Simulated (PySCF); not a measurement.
Gas-phase reaction: TeF₄ + 3 H₂ = H₂Te + 4 HF

Method: PySCF energies plus ideal-gas RRHO corrections (1 bar). † marks an energy on the PBE0/def2-TZVP geometry and frequencies. CCSD(T) freezes the core. All species are closed-shell singlets. B3LYP is the form with VWN-RPA correlation. Te: scalar-relativistic def2 core potential, no spin-orbit coupling. CCSD(T) isn't extrapolated to the basis-set limit; its ΔH°(298 K) is -163.0 kJ in def2-SVP and -99.7 kJ in def2-TZVPP. The harmonic model lacks anharmonicity and excited electronic states, which grow with temperature; levels with a mode under 35 cm⁻¹ are left out.

ΔH° and ΔS° at 298 K: B3LYP/def2-TZVP† -19 kJ, 203 J/K; CCSD(T)/def2-SVP† -163 kJ, 203 J/K; HF/def2-TZVP† -133 kJ, 203 J/K; M06-2X/def2-TZVP† -11 kJ, 203 J/K.

Question: With the heat capacities included, give log10 K (1 bar) at 500, 800, 1000, 1600, 1800 K from B3LYP/def2-TZVP†, CCSD(T)/def2-SVP†, HF/def2-TZVP†, M06-2X/def2-TZVP†.

Answer: 
```json
[
 {"T (K)": "500", "B3LYP/def2-TZVP†": "12.4", "CCSD(T)/def2-SVP†": "27.5", "HF/def2-TZVP†": "24.4", "M06-2X/def2-TZVP†": "11.7"},
 {"T (K)": "800", "B3LYP/def2-TZVP†": "11.3", "CCSD(T)/def2-SVP†": "20.8", "HF/def2-TZVP†": "18.8", "M06-2X/def2-TZVP†": "10.9"},
 {"T (K)": "1000", "B3LYP/def2-TZVP†": "10.9", "CCSD(T)/def2-SVP†": "18.4", "HF/def2-TZVP†": "16.8", "M06-2X/def2-TZVP†": "10.5"},
 {"T (K)": "1600", "B3LYP/def2-TZVP†": "10.0", "CCSD(T)/def2-SVP†": "14.7", "HF/def2-TZVP†": "13.7", "M06-2X/def2-TZVP†": "9.8"},
 {"T (K)": "1800", "B3LYP/def2-TZVP†": "9.8", "CCSD(T)/def2-SVP†": "14.0", "HF/def2-TZVP†": "13.1", "M06-2X/def2-TZVP†": "9.6"}
]
```
